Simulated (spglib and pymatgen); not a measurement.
Space group Pnma (No. 62); a = 6.731 Å, b = 4.181 Å, c = 7.177 Å, α = 90.00°, β = 90.00°, γ = 90.00°

| atom | site | symmetry | x | y | z |
|---|---|---|---|---|---|
| Lu | 4c | .m. | 0.0100 | 0.2500 | 0.7971 |
| Co | 4c | .m. | 0.3123 | 0.2500 | 0.0834 |
| Ge | 4c | .m. | 0.1965 | 0.2500 | 0.4114 |

**Question.** List the spots of the zero-order Laue zone for the beam along [101].

**Answer.** one of each Friedel pair, out to 0.96 1/Å (kinematic intensities, thin crystal, no double diffraction; above 0.5 % of the strongest):

```tsv
hkl	g (1/Å)	d (Å)	I (%)
2 0 -2	0.407	2.455	43
020	0.478	2.090	100
3 0 -3	0.611	1.637	9.8
2 2 -2	0.628	1.592	20
2 -2 -2	0.628	1.592	20
3 2 -3	0.776	1.289	6.3
3 -2 -3	0.776	1.289	6.3
4 0 -4	0.815	1.227	0.7
4 2 -4	0.945	1.058	0.5
4 -2 -4	0.945	1.058	0.5
040	0.957	1.045	26
```

The structure is the DFT-relaxed one (GGA, GGA+U or r2SCAN) of Materials Project entry mp-1103331. Analysis: spglib and pymatgen, 0.01 Å.
